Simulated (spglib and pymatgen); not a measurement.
Space group P6₃/m (No. 176); a = b = 8.435 Å, c = 7.805 Å, α = β = 90.00°, γ = 120.00°

| atom | site | symmetry | x | y | z |
|---|---|---|---|---|---|
| Sc | 4f | 3.. | 0.3333 | 0.6667 | 0.0455 |
| H | 6h | m.. | 0.0048 | 0.1743 | 0.2500 |
| P | 6h | m.. | 0.3551 | 0.0431 | 0.2500 |
| O | 12i | 1 | 0.4396 | 0.1520 | 0.0858 |
| O | 6h | m.. | 0.1392 | 0.4980 | 0.2500 |

Primitive lattice vectors (Å):
```
 8.4354   0.0000   0.0000
-4.2177   7.3053   0.0000
 0.0000   0.0000   7.8050
```

Q: Compute the reciprocal basis b1, b2, b3 (a_i·b_j = 2π δ_ij).

A: rows in 1/Å:
```
0.7449  0.4300  0.0000
0.0000  0.8601  0.0000
0.0000  0.0000  0.8050
```

Zone volume 0.5157 Å⁻³.

Q: Reduce the Γ-centred 3×3×3 Monkhorst–Pack mesh by symmetry and time reversal: how many points are left?

A: 6 of 27.

The structure is the DFT-relaxed one (GGA, GGA+U or r2SCAN) of Materials Project entry mp-24217. Analysis: spglib and pymatgen, 0.01 Å.
